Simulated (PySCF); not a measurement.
FSi, SMILES F[Si] (connectivity only; charge and spin as stated), neutral, multiplicity 2.

Coordinates come from a PBE0-D3(BJ)/def2-TZVPD optimisation.

These are PBE0-D3(BJ)/def2-TZVPD (PySCF 2.14.0) values and carry that method's errors.

Frequencies are harmonic and unscaled.

Computed vibrational spectrum:
| mode | ν (cm⁻¹) | IR (km/mol) | moving atoms (share of kinetic energy) |
|---|---|---|---|
| 1 | 847 | 139.0 | F 60 %, Si 40 % |
